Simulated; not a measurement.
# KNbTe3 (built on the sites of a database entry of KNbO3): following an unstable mode

Wanted: the energy along a soft mode of KNbTe3 (built on the sites of a database entry of KNbO3) and the structure at the end.

Calculated with an electronic-structure code; DFT PBEsol, scalar-relativistic, plane waves, PAW.

The structure was built from a prototype and need not be the compound's stable phase.

**1. The structure**

Symmetry: P4mm, No. 99, tetragonal system. Conventional cell: a = 5.330 Å, b = 5.330 Å, c = 5.746 Å, α = 90.00°, β = 90.00°, γ = 90.00°. Nearest to K lie 12 Te at 3.80 to 4.00 Å. Nearest to Nb lie 6 Te at 2.52 to 3.22 Å. Nearest to Te lie 2 Nb at 2.52 to 3.22 Å and 4 K at 3.80 Å. Nearest to Te lie 2 Nb at 2.76 Å and 4 K at 3.84 to 4.00 Å. Farther neighbours and most contacts between anions are not listed.

**2. Zone-centre response**

The cell comes from relaxations at this level that are not shown. The zone centre is the only wavevector solved here; it holds the modes that light can see, as far as symmetry allows. No field response is asked, since the mesh shows no gap.

The input, input.yaml:

```yaml
crystal:
  lattice:
    - [5.3301322801, 0.0, 0.0]
    - [0.0, 5.3301322801, 0.0]
    - [0.0, 0.0, 5.7464809201]
  atoms:
    - { symbol: K, position: [0.0, 0.0, -0.0260433581] }
    - { symbol: Nb, position: [0.5, 0.5, 0.6207267581] }
    - { symbol: Te, position: [0.5, 0.5, 0.0601097892] }
    - { symbol: Te, position: [0.5, 0.0, 0.4936034054] }
    - { symbol: Te, position: [0.0, 0.5, 0.4936034054] }
kpoints:
  mp_grid: { grid: [8, 8, 6] }
hamiltonian:
  xc: pbesol
scf:
  occupations: { method: methfessel_paxton, width: 0.2 }
output:
  eigenvalues: true
phonons:
  method: dfpt
```

Run with:

```sh
dft run input.yaml --threads 8 --pin off --max-ram 14336MiB --backend cpu --events-out ev --progress --plain --runs-dir out
```

Numbers of over 12 decimals in the logs are rounded to 6 here.

Output:

```text
zone centre: on kpoints.mp_grid the ground state, and the responses unless they are solved on pairs of k-points, stand on 100 of the mesh's 384 k-points, reduced under 4 symmetry operations, with k and −k counted as one. Each operation leaves every solved displacement unchanged or reverses it
Engine: dft, aarch64-unknown-linux-gnu
Pseudopotentials: kind: paw
Pseudopotential: K, paw, valence charge 9, recommended cutoff 420 eV (normal), K.paw
Pseudopotential: Nb, paw, valence charge 13, recommended cutoff 420 eV (normal), Nb.paw
Pseudopotential: Te, paw, valence charge 16, recommended cutoff 420 eV (normal), Te.paw
Functional definition: PBEsol
  exchange = pbesol_x
  correlation = pbesol_c
Crystal: 5 atoms, lattice volume = 163.259 Å³
Basis set: ecut = 420 eV, 3155 PW (Γ), exchange–correlation on 72×72×80 points (8 copies of the dense FFT grid, shifted against one another)
Bands: 42, of which v1, the nominal top of the filled ones, is band 35 counted from 1 (34 counted from 0)
Symmetry: 8 space group operations
k-points: 100 of 384 (irreducible under 4 space group operations, time reversal used)
Non-local potential: K, projectors of the file, l = 0: 3, l = 1: 2, l = 2: 2
Non-local potential: Nb, projectors of the file, l = 0: 3, l = 1: 2, l = 2: 2, l = 3: 1
Non-local potential: Te, projectors of the file, l = 0: 2, l = 1: 2, l = 2: 2, l = 3: 2
PAW form: soft (Blöchl's): semilocal exchange-correlation on the pseudo side does not see the compensation charge
PAW frozen core: K, regenerated for the run's functional, and the local potential with it (the file was generated under x = pbe(κ = 0.804, μ = 0.219515), c = pbe(β = 0.066725))
PAW frozen core: Nb, regenerated for the run's functional, and the local potential with it (the file was generated under x = pbe(κ = 0.804, μ = 0.219515), c = pbe(β = 0.066725))
PAW frozen core: Te, regenerated for the run's functional, and the local potential with it (the file was generated under x = pbe(κ = 0.804, μ = 0.219515), c = pbe(β = 0.066725))
PAW one-centre angular grid: K, 110 points (default); XC on 64 Gauss nodes
PAW one-centre angular grid: Nb, 590 points (default); XC on 64 Gauss nodes
PAW one-centre angular grid: Te, 590 points (default); XC on 64 Gauss nodes
Initial density: superposition of atomic densities (neutral atoms: chi_scale 0, normalization atom), corrected by the library's trained network
Initial wavefunctions: pseudopotential atomic-orbital guess
Functional: x = pbesol(κ = 0.804, μ = 0.123457), c = pbesol(β = 0.046)
SCF iter   1: F=—  HF=-26717.887578 eV  |F-HF|=—  |Δ(HF+E_count)|=         —  Δρ=4.39e-3  dr2=9.50e-2  ethr=1.77e-3  ⟨swp⟩=6.6  Hψ=16295  notcnv=0
preconditioner: auto → LDOS  [metal: Δε(μ)=0.024 eV  Ē_g=8.825 eV  σ=0.200 eV  W_gap=0.10  n_scr=32 (ndim 8)  ℏωp=15.9 eV  f_vac=0.045  D(μ)=1.95/eV (n_scr^D=6)  β→1.0]
SCF iter   2: F=—  HF=-26717.884267 eV  |F-HF|=—  |Δ(HF+E_count)|=   3.31e-3  S|Δr|=    0.00e0  Δρ=3.80e-3  dr2=8.38e-2  ethr=1.36e-4  ⟨swp⟩=2.0  Hψ=8535  notcnv=0  defer=8
SCF iter   3: F=—  HF=-26717.868368 eV  |F-HF|=—  |Δ(HF+E_count)|=   1.59e-2  S|Δr|=    0.00e0  Δρ=8.77e-4  dr2=3.53e-3  ethr=1.20e-4  ⟨swp⟩=2.0  Hψ=5948  notcnv=0  defer=8
SCF iter   4: F=—  HF=-26717.867925 eV  |F-HF|=—  |Δ(HF+E_count)|=   4.43e-4  S|Δr|=    0.00e0  Δρ=1.67e-4  dr2=4.64e-5  ethr=5.05e-6  ⟨swp⟩=2.0  Hψ=7509  notcnv=0  defer=8
SCF iter   5: F=—  HF=-26717.867940 eV  |F-HF|=—  |Δ(HF+E_count)|=   1.45e-5  S|Δr|=    0.00e0  Δρ=6.37e-5  dr2=1.03e-5  ethr=6.63e-8  ⟨swp⟩=2.0  Hψ=7678  notcnv=0  defer=8
SCF iter   6: F=—  HF=-26717.867936 eV  |F-HF|=—  |Δ(HF+E_count)|=   3.59e-6  S|Δr|=    0.00e0  Δρ=1.13e-5  dr2=2.26e-7  ethr=1.48e-8  ⟨swp⟩=2.0  Hψ=7585  notcnv=0  defer=8
SCF iter   7: F=—  HF=-26717.867939 eV  |F-HF|=—  |Δ(HF+E_count)|=   3.28e-6  S|Δr|=    0.00e0  Δρ=3.37e-6  dr2=1.32e-8  ethr=3.23e-10  ⟨swp⟩=2.0  Hψ=7719  notcnv=0
SCF iter   8: F=—  HF=-26717.867939 eV  |F-HF|=—  |Δ(HF+E_count)|=   8.17e-9  S|Δr|=    0.00e0  Δρ=9.44e-7  dr2=1.36e-9  ethr=1.88e-11  ⟨swp⟩=2.0  Hψ=6917  notcnv=0
SCF iter   9: F=—  HF=-26717.867939 eV  |F-HF|=—  |Δ(HF+E_count)|=  1.38e-10  S|Δr|=    0.00e0  Δρ=2.48e-7  dr2=8.94e-11  ethr=1.95e-12  ⟨swp⟩=2.0  Hψ=7577  notcnv=0
SCF iter  10: F=-26717.867939 eV  HF=-26717.867939 eV  |F-HF|=0.00e0  |Δ(HF+E_count)|=  1.82e-11  S|Δr|=    0.00e0  Δρ=5.39e-8  dr2=3.75e-12  ethr=1.00e-12  ⟨swp⟩=9.9  Hψ=22364  notcnv=0
SCF 1 converged in 10 iterations: F = -26717.867939 eV  dr2 = 3.75e-12
  greatest PAW one-centre occupation: 0.998 electrons in one spin orbital (limit 2), on the Te atom at site 2 (counted from 0), in its partial waves of l = 2
DFPT response loops at Γ: preconditioner auto → Kerker (q_TF=auto, 2.369 Å⁻¹) (partly filled bands, converged f_vac=0.036); β = 1.00, the filter's whole step (`scf.mixing.beta` (0.50) is not read by the response loops under this deck's `scf.mixing.preconditioner`; to damp them name `kerker` or `kerker_dos`, under which they read `scf.mixing.beta`, and type it under 1.00, their step now; both keys bind the ground state too); Broyden in place of MSR1
SCF converged after 10 iterations
Stability not checked: this state was not tested for a lower state beside it, because cold or Methfessel-Paxton smearing, or corrected tetrahedra, fill the levels in a way that the test cannot read (fill_not_monotonic; see scf.lower_state_search)
Free energy (F): -26717.867939 eV
Harris-Foulkes:  -26717.867939 eV  (|F-HF|=0.00e0)
Internal energy: -26717.867980 eV  (E = F + TS)
E sigma→0 (E₀):  -26717.867950 eV
Entropy (-TS):   0.000041 eV (0.008 meV/atom)
Fermi energy:    8.205851 eV
Step filling:    the computed levels leave a gap of 0.0085 eV = 0.0 smearing widths at the electron count; against every level under it full and every level over it empty, smearing changes F+E_penalty+E_count by -2.130 meV and its σ→0 estimate by -2.140 meV
--- Per-component energies (eV) ---
  E_band       = -1088.138595
  E_kinetic    = 1190.198115
  E_local      = -6133.811342  (includes V_loc(G=0)·N_el)
  E_nonlocal   = -787.018017
  E_hartree    = 3305.191640
  E_xc         = -677.119751
  E_vxc        = -687.457102  (∫ρ·V_xc dr)
  E_paw        = -17534.703232  (= ΣΔE_a)
  E_vpaw       = -1280.432998  (= ΣTr[D̂ρ^β])
  E_aug_tail   = -0.000574  (compensation charges beyond the density's cutoff)
  E_ewald      = -6082.025859
  E_core_change = 1.421040  (= ΣΔE_core)
  E_smearing   = 0.000041  (= −TS)
  E_closure    = 0.000000  (closes the sum)
  Σ components = -26717.867939   (vs F -26717.867939, Δ=0.00e0)
--- Band table (eV; the first three rows and the last of 100) ---
  k-point 0: bands = [... 31 lower, 6.3924, 6.9528, 7.3718, 7.4313, 7.4313, 8.9596, 9.3657, 9.3657, ... 3 higher]
  k-point 1: bands = [... 31 lower, 6.2955, 6.5239, 7.3788, 7.5070, 7.5070, 9.3842, 9.3842, 9.4734, ... 3 higher]
  k-point 2: bands = [... 31 lower, 5.9899, 6.1184, 7.3930, 7.6472, 7.6472, 9.4177, 9.4177, 9.8253, ... 3 higher]
  k-point 99: bands = [... 31 lower, 4.8580, 8.1672, 8.1672, 8.7560, 8.7597, 8.7597, 8.9102, 10.8834, ... 3 higher]
--- Phonons (Γ-DFPT): 9 representative perturbations + reference, on 100 of 384 k-points (Σ response iterations 29) ---
  k mesh reduced under 4 symmetry operations, with k and −k counted as one. Each operation leaves every solved displacement unchanged or reverses it
  ASR residual: 9.923e-5 → 0.000e0 eV/Å²; symmetrization residual: 2.475e-5 eV/Å²
  ASR residual per site (eV/Å²): 5.30e-5 2.91e-5 9.92e-5 5.07e-5 5.07e-5
  Γ frequencies (cm⁻¹): -32.47 -32.47 0.00 0.00 0.00 51.56 60.29 61.62 61.62 78.77 78.77 84.10 182.03 182.03 247.16
  non-analytic LO–TO correction: not included (Born effective charges unavailable; polar crystals: no LO–TO splitting at Γ)
```

Wall time 2.9 min (8 threads of Arm Neoverse N1, shared host); peak memory 2.6 GiB; 22 min of CPU time.

In the SCF lines HF is the Harris–Foulkes energy and dr2 the Hartree energy of the density residual, in eV; the loop may stop once dr2 is under the threshold and the program's other checks hold. Hψ counts applications of the Hamiltonian.

This step gave:

| Property | Result |
| --- | --- |
| volume per atom | 32.65 Å³ |
| gap on the k-mesh | 0 eV |
| sum-rule residual before enforcement | 9.92e-5 eV/Å² |
| point group | 4mm |
| highest optical mode at the zone centre (no LO-TO term) | 247.2 cm⁻¹ |
| lowest optical zone-centre mode | -32.47 cm⁻¹ |

Patterns of degenerate modes are one choice out of their space. The modes at Γ (shares of kinetic energy by element, %) (negative means imaginary):

| mode | frequency (cm⁻¹) | symmetry | K % | Nb % | Te % |
| --- | --- | --- | --- | --- | --- |
| 1 | -32.5 | E | 0 | 18 | 82 |
| 2 | -32.5 | E | 0 | 18 | 82 |
| 3 | 0.0 | acoustic | 8 | 18 | 74 |
| 4 | 0.0 | acoustic | 8 | 18 | 74 |
| 5 | 0.0 | acoustic | 8 | 18 | 74 |
| 6 | 51.6 | B1 | 0 | 0 | 100 |
| 7 | 60.3 | A1 | 89 | 5 | 7 |
| 8 | 61.6 | E | 37 | 22 | 41 |
| 9 | 61.6 | E | 37 | 22 | 41 |
| 10 | 78.8 | E | 55 | 5 | 39 |
| 11 | 78.8 | E | 55 | 5 | 39 |
| 12 | 84.1 | A1 | 4 | 21 | 76 |
| 13 | 182.0 | E | 0 | 36 | 64 |
| 14 | 182.0 | E | 0 | 36 | 64 |
| 15 | 247.2 | A1 | 0 | 57 | 43 |

Displacements in mode 1 (-32.5 cm⁻¹), the largest set to 1:
```
K1  -0.03  0.00  0.00
Nb2 -0.60  0.10  0.00
Te3 -0.36  0.06  0.00
Te4  1.00  0.03  0.00
Te5 -0.20 -0.17  0.00
```

Displacements in mode 6 (51.6 cm⁻¹), the largest set to 1:
```
K1   0.00  0.00  0.00
Nb2  0.00  0.00  0.00
Te3  0.00  0.00  0.00
Te4  0.00  0.00  1.00
Te5  0.00  0.00 -1.00
```

Before it was imposed, the acoustic sum rule was missed by 9.9e-5 eV/Å². Small misses are needed for a sound result but don't prove that mesh and cutoff are converged. The lowest optical mode is imaginary, 32.5i cm⁻¹, so the energy falls along it.

**3. The mode frozen in, largest atomic shift 0 Å**

The mode followed lies at Γ with frequency 32.5i cm⁻¹ and is 2-fold degenerate, the softest among the wavevectors solved. At small amplitude the distorted cell has space group no. 8 by a symmetry search on the positions. The undistorted cell that holds it gives the zero of energy on the same k mesh.

input.yaml, the sections that differ from step 2:

```yaml
crystal:
  lattice:
    - [5.3301322801, 0.0, 0.0]
    - [0.0, 5.3301322801, 0.0]
    - [0.0, 0.0, 5.7464809201]
  atoms:
    - { symbol: K, position: [0.0, 0.0, 0.9739566419] }
    - { symbol: Nb, position: [0.5, 0.5, 0.6207267581] }
    - { symbol: Te, position: [0.5, 0.5, 0.0601097892] }
    - { symbol: Te, position: [0.5, 0.0, 0.4936034054] }
    - { symbol: Te, position: [0.0, 0.5, 0.4936034054] }
output:
  forces: true
  stress: true
  eigenvalues: true
# kpoints, hamiltonian, scf: as in step 2
# phonons: removed
```

Output:

```text
[...]
Crystal: 5 atoms, lattice volume = 163.259 Å³
Basis set: ecut = 420 eV, 3155 PW (Γ), exchange–correlation on 72×72×80 points (8 copies of the dense FFT grid, shifted against one another)
Bands: 42, of which v1, the nominal top of the filled ones, is band 35 counted from 1 (34 counted from 0)
Symmetry: 8 space group operations
[...]
k-points: 60 of 384 (time reversal used)
[...]
k-point 0: bands = [... 31 lower, 6.3924, 6.9528, 7.3718, 7.4313, 7.4313, 8.9596, 9.3658, 9.3658, ... 3 higher]
  k-point 1: bands = [... 31 lower, 6.2956, 6.5240, 7.3788, 7.5070, 7.5070, 9.3842, 9.3842, 9.4734, ... 3 higher]
  k-point 2: bands = [... 31 lower, 5.9900, 6.1184, 7.3930, 7.6472, 7.6472, 9.4177, 9.4177, 9.8253, ... 3 higher]
  k-point 59: bands = [... 31 lower, 4.8581, 8.1672, 8.1672, 8.7560, 8.7597, 8.7597, 8.9102, 10.8834, ... 3 higher]
[key lines of the parts left out:]
SCF converged after 7 iterations
Free energy (F): -26717.867939 eV
Fermi energy:    8.205871 eV
P = ⅓ Tr σ = -0.0013 GPa (-0.013 kbar)
```

The job ended after 8.5 s (8 threads; peak memory 0.77 GiB; 64 s of CPU time).

Numbers from this step:

```yaml
pressure: -0.001329 GPa
energy_from_the_undistorted_cell: 0 meV/atom
```

The run ends at a pressure of 0.00 GPa, with forces up to 6.3e-4 eV/Å.

**4. The mode frozen in, largest atomic shift 0.22 Å**

The atoms are moved along the unstable eigenvector, the largest shift by 0.22 Å, with the cell fixed.

input.yaml, the sections that differ from step 3:

```yaml
crystal:
  lattice:
    - [5.3301322801, 0.0, 0.0]
    - [0.0, 5.3301322801, 0.0]
    - [0.0, 0.0, 5.7464809201]
  atoms:
    - { symbol: K, position: [0.0010475339, 0.0010475339, 0.9739566419] }
    - { symbol: Nb, position: [0.5241935159, 0.5241935159, 0.6207267581] }
    - { symbol: Te, position: [0.5145364504, 0.5145364504, 0.0601097892] }
    - { symbol: Te, position: [0.4595111072, 0.0080160118, 0.4936034054] }
    - { symbol: Te, position: [0.0080160118, 0.4595111072, 0.4936034054] }
# kpoints, hamiltonian, scf, output: as in step 3
```

Output:

```text
[...]
Crystal: 5 atoms, lattice volume = 163.259 Å³
Basis set: ecut = 420 eV, 3155 PW (Γ), exchange–correlation on 72×72×80 points (8 copies of the dense FFT grid, shifted against one another)
Bands: 42, of which v1, the nominal top of the filled ones, is band 35 counted from 1 (34 counted from 0)
Symmetry: 2 space group operations
[...]
k-points: 114 of 384 (time reversal used)
[...]
k-point 0: bands = [... 31 lower, 6.4498, 6.6809, 7.0405, 7.3539, 7.7395, 8.9178, 9.4956, 9.6299, ... 3 higher]
  k-point 1: bands = [... 31 lower, 6.3653, 6.4145, 6.8974, 7.4619, 7.8559, 9.3820, 9.4734, 9.6668, ... 3 higher]
  k-point 2: bands = [... 31 lower, 5.9423, 6.2071, 6.8550, 7.6521, 8.1369, 9.4445, 9.5011, 10.0539, ... 3 higher]
  k-point 113: bands = [... 31 lower, 5.1073, 7.7177, 8.1778, 8.7168, 8.7836, 8.9293, 8.9753, 10.9027, ... 3 higher]
[key lines of the parts left out:]
SCF converged after 7 iterations
Free energy (F): -26717.883965 eV
Fermi energy:    8.222076 eV
P = ⅓ Tr σ = -0.1294 GPa (-1.294 kbar)
```

Run time: 16 s. Hardware: 8 threads; peak memory 0.97 GiB.

Numbers from this step:

* pressure: -0.1294 GPa
* energy from the undistorted cell: -3.204 meV/atom

The energy, extrapolated to zero smearing, is -3.20 meV/atom against the undistorted cell.

The run ends at a pressure of -0.13 GPa, with forces up to 0.13 eV/Å.

**5. Energy along the mode, all amplitudes (two of the runs are shown above)**

An imaginary frequency means negative curvature, so the energy should fall and then rise again as anharmonic terms take over.

This step gave:

* depth at the lowest point sampled: 3.204 meV/atom
* largest atomic shift at that point: 0.22 Å

The energy from the parent by largest atomic shift:

| largest atomic shift (Å) | energy from the parent (meV/atom) |
| --- | --- |
| 0.000 | 0 |
| 0.040 | -0.193 |
| 0.080 | -0.815 |
| 0.140 | -2.35 |
| 0.220 | -3.20 |
| 0.320 | 4.75 |

Displacement at unit largest shift by atom:

| atom | x (Å) | y (Å) | z (Å) | size |
| --- | --- | --- | --- | --- |
| K1 | 0.025 | 0.025 | 0.000 | 0.035 |
| Nb2 | 0.586 | 0.586 | 0.000 | 0.829 |
| Te3 | 0.352 | 0.352 | 0.000 | 0.498 |
| Te4 | -0.981 | 0.194 | 0.000 | 1.000 |
| Te5 | 0.194 | -0.981 | 0.000 | 1.000 |

The lowest of the steps tried is at 0.22 Å, 3.20 meV/atom below the parent; the bottom of the well need not coincide with a step.

(Part 1 of 2 ends here.)

[Logs are printed without paths, hosts, clocks, repeated set-up lines and the standing remarks that a program may print on its own settings, such as how far it seeks lower states.]

[Hosts, paths, dates, database ids (printed as entryN), source tags and the programs' standing remarks are cut or masked in the printed files.]
